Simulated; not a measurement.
The crystal is Y2CF2 (MXene monolayer).

The cell holds 5 atoms: 1 C, 2 Y and 2 F. Cell: a = 3.555 Å, b = 3.555 Å, c = 33.400 Å, α = 90.0°, β = 90.0°, γ = 120.0°. It derives from C1F2Y2. Vacuum lies along c.

```xyz
5
Lattice="3.5546 0.0000 0.0000 -1.7773 3.0784 0.0000 0.0000 0.0000 33.4000" Properties=species:S:1:pos:R:3
C     0.0000    0.0000   16.7000
Y     0.0000    2.0522   18.0712
Y     1.7773    1.0261   15.3288
F     1.7773    1.0261   19.2470
F     0.0000    2.0522   14.1530
```

The structure was relaxed with PBE-D3(BJ). The runs that relaxed it are not among those shown. PAW set soft_2, made with PBE.

Gaps computed with an electronic-structure code without a self-energy: PBE 1.11 eV, PBE+SOC 1.11 eV and HSE06 1.90 eV.

Q: What gap should G0W0 on PBE give (6×6×1 mesh, 293 empty bands, screening to 50 eV, default PAW files)?

About 1.96 eV: on its mesh the run moves the gap from 1.11 eV by +0.85 eV. Among the scalar-relativistic levels given, HSE06 is nearest (−0.06 eV). Bands and cutoff are finite, so the gap is not at the basis limit. The miss can reach some tenths of an eV and take either sign; the mesh is an error of its own. The mesh in the plane is coarse for a sheet; gap and any exciton binding can still move on denser ones. The many-body steps are scalar-relativistic: spin-orbit coupling is not in them.

Measured cost of this study's runs, whether or not they are used above (Y2CF2, 5 atoms, k-mesh 6×6×1, cutoff 420 eV), all on 4 threads of Arm Neoverse V1, shared host:

| run | level | empty bands | screening cutoff | frequencies | wall time |
| --- | --- | --- | --- | --- | --- |
| SCF and bands | PBE | – | – | – | 3.4 s |
| G0W0 | PBE | 293 | 50 eV | contour deformation | 73 s |
| SCF and bands | HSE06 | – | – | – | 74 s |
| SCF and bands | PBE, spin-orbit | – | – | – | 13 s |

[Paths, hosts, dates, memory and timing lines, banners, echoed tables and standing remarks are left out of the program output.]

[Logs are printed without paths, hosts, clocks, repeated set-up lines and the standing remarks that a program may print on its own settings, such as how far it seeks lower states.]

[Runs of the session that timed out or met a known fault of the program may be left out.]

[Cells called generated may have been cut or substituted from an entry of the Crystallography Open Database or the Materials Project.]

[Hosts, paths, dates, database ids (printed as entryN), source tags and the programs' standing remarks are cut or masked in the printed files.]
